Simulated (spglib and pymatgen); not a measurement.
Space group I4/mmm (No. 139); a = 4.1733 Å, b = 4.1733 Å, c = 11.1153 Å, α = 90.00°, β = 90.00°, γ = 90.00°

| atom | site | symmetry | x | y | z |
|---|---|---|---|---|---|
| Nd | 2a | 4/mmm | 0.0000 | 0.0000 | 0.0000 |
| Mn | 4d | -4m2 | 0.0000 | 0.5000 | 0.2500 |
| Ge | 4e | 4mm | 0.0000 | 0.0000 | 0.3852 |

In the conventional cell, repeated periodically, the Ge atom at (0.0000, 0.0000, 0.3852) of the first cell is removed; no atom relaxes.

What space group results, and how do the sites split?

Tetragonal, point group 4mm (order 8, from 16), Pearson symbol tP9. Sites in one of the equivalent settings:

Space group P4mm (No. 99); a = b = 4.1733 Å, c = 11.1153 Å, α = β = γ = 90.00°

| atom | site | symmetry | x | y | z |
|---|---|---|---|---|---|
| Nd | 1a | 4mm | 0.0000 | 0.0000 | 0.0000 |
| Mn | 2c | 2mm. | 0.0000 | 0.5000 | 0.2500 |
| Ge | 1b | 4mm | 0.5000 | 0.5000 | 0.1148 |
| Nd | 1b | 4mm | 0.5000 | 0.5000 | 0.5000 |
| Mn | 2c | 2mm. | 0.0000 | 0.5000 | 0.7500 |
| Ge | 1a | 4mm | 0.0000 | 0.0000 | 0.6148 |
| Ge | 1b | 4mm | 0.5000 | 0.5000 | 0.8852 |

Coordinates from mp-21420 of the Materials Project (computed, not measured). By spglib and pymatgen, symprec 0.01 Å.
